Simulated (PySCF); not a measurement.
Gas-phase reaction: 3 SnI4 + 3 SnO2 → 6 SnI2 + 2 O3

Energies from PySCF, thermal terms from the rigid-rotor harmonic-oscillator model, ideal gas at 1 bar. † marks an energy on the PBE0/def2-TZVP geometry and frequencies. MP2 freezes the core. All species are closed-shell singlets. I, Sn: scalar-relativistic def2 core potential, no spin-orbit coupling. SnO2: computed as isolated molecules; such fragments, hydroxides, amides, oligomers or adducts are transient or little studied in the gas. MP2 isn't extrapolated to the basis-set limit. Strong static correlation: O3.

| level | ΔH°(298 K), kJ |
|---|---|
| MP2/def2-SVP† | 462 |
| MP2/def2-TZVPP† | (withheld) |
| PBE0/def2-SVP† | 153 |
| LDA/def2-TZVP† | 384 |
| ωB97X-V/def2-TZVP† | (withheld) |

Task: Fill in the missing entries.

Result: 
- MP2/def2-TZVPP†, ΔH°(298 K), kJ: 626
- ωB97X-V/def2-TZVP†, ΔH°(298 K), kJ: 497
